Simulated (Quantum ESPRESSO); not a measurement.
A self-consistent single point of InSb (R3m, 2 atoms in the cell) with Quantum ESPRESSO.

Method of the run: LDA (PZ), GBRV 1.5 ultrasoft (LDA) pseudopotentials (plane waves; Quantum ESPRESSO).

```
CELL_PARAMETERS angstrom
      0.00000     3.23028     3.23028
      3.23028     0.00000     3.23028
      3.23028     3.23028     0.00000
ATOMIC_POSITIONS crystal
  In 0.00447 0.00447 0.00447
  Sb 0.25000 0.25000 0.25000
```

Reference input (self-consistent single point, DFT, LDA (PZ), plane waves, GBRV 1.5 ultrasoft (LDA) pseudopotentials): ecutwfc = 40 Ry; ecutrho = 200 Ry; occupations = smearing; smearing = fermi-dirac; degauss = 0.000734986 Ry; potentials = {In: in_lda_v1.4.uspp.F.UPF, Sb: sb_lda_v1.4.uspp.F.UPF}; K_POINTS = automatic 5 5 5 0 0 0; conv_thr = 1e-11 Ry. This run's input differs from it in these lines:

```diff
@@ -16,3 +16,3 @@
     smearing = 'fermi-dirac',
-    degauss = 0.000734986,
+    degauss = 0.00147,
 /
@@ -28,3 +28,3 @@
 K_POINTS {automatic}
-5 5 5  0 0 0
+10 10 10  0 0 0
 CELL_PARAMETERS {angstrom}
```

Output (repeated stretches shortened):

```
     Self-consistent Calculation

     iteration #  1     ecut=    40.00 Ry     beta= 0.70

     total energy              =    -315.73278901 Ry
     estimated scf accuracy    <       4.54579516 Ry

     iteration #  2     ecut=    40.00 Ry     beta= 0.70

     total energy              =    -317.47660783 Ry
     estimated scf accuracy    <       1.19110726 Ry

     iteration #  3     ecut=    40.00 Ry     beta= 0.70

     total energy              =    -317.68788746 Ry
     estimated scf accuracy    <       0.01638328 Ry

   [... 6 blocks of this kind left out ...]

     iteration # 10     ecut=    40.00 Ry     beta= 0.70

     total energy              =    -317.69204581 Ry
     estimated scf accuracy    <          2.0E-11 Ry

     iteration # 11     ecut=    40.00 Ry     beta= 0.70
     End of self-consistent calculation

     Number of k-points >= 100: set verbosity='high' to print the bands.

     the Fermi energy is     7.3045 ev

!    total energy              =    -317.69204581 Ry
     estimated scf accuracy    <          3.0E-13 Ry
     smearing contrib. (-TS)   =      -0.00000428 Ry
     internal energy E=F+TS    =    -317.69204153 Ry

     convergence has been achieved in  11 iterations

     Forces acting on atoms (cartesian axes, Ry/au):

     atom    1 type  1   force =    -0.00825865   -0.00825865   -0.00825865
     atom    2 type  2   force =     0.00825865    0.00825865    0.00825865

     Total force =     0.020229     Total SCF correction =     0.000001

          total   stress  (Ry/bohr**3)                   (kbar)     P=       -6.49
  -0.00004411   0.00003735   0.00003735           -6.49        5.49        5.49
   0.00003735  -0.00004411   0.00003735            5.49       -6.49        5.49
   0.00003735   0.00003735  -0.00004411            5.49        5.49       -6.49

   JOB DONE.
```

The run converged in 11 iterations. Against the reference run the free energy drops by 28.8 meV/atom, the pressure goes from -0.47 to -0.65 GPa and the largest force goes from 0.355 to 0.368 eV/Å.

The starting cell has typed, rounded lattice constants, without a prior relaxation at this level. Its lattice was rescaled by up to half a per cent. One atom was moved a little off its site on purpose. The run gives no clean gap (levels at the Fermi energy touch, overlap or are partly filled at this smearing), which alone does not show that the compound is a metal.

Cost on one core of a shared machine: roughly 80 s.
